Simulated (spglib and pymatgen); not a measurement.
LiRh in P-6m2

Space group P-6m2 (No. 187); a = 2.652 Å, b = 2.652 Å, c = 4.327 Å, α = 90.00°, β = 90.00°, γ = 120.00°

```
atom  site  symmetry       x       y       z
----  ----  --------  ------  ------  ------
Li      1b      -6m2  0.0000  0.0000  0.5000
Rh      1e      -6m2  0.6667  0.3333  0.0000
```

The cell is strained by +3 % along [111]; perpendicular directions and fractional coordinates are kept.

Task: Give the symmetry of the changed crystal and its independent sites.

Result: Monoclinic, point group 2 (order 2, from 12), Pearson symbol mS4. (No energy is implied.) Sites in one of the equivalent settings:

Space group C2 (No. 5); a = 2.674 Å, b = 4.594 Å, c = 4.421 Å, α = γ = 90.00°, β = 91.51°

```tsv
atom	site	symmetry	x	y	z
Li	2b	2	0.5000	0.5000	0.5000
Rh	2a	2	0.0000	0.6667	0.0000
```

Structure: Materials Project mp-600561, relaxed with DFT. By spglib and pymatgen, symprec 0.01 Å.
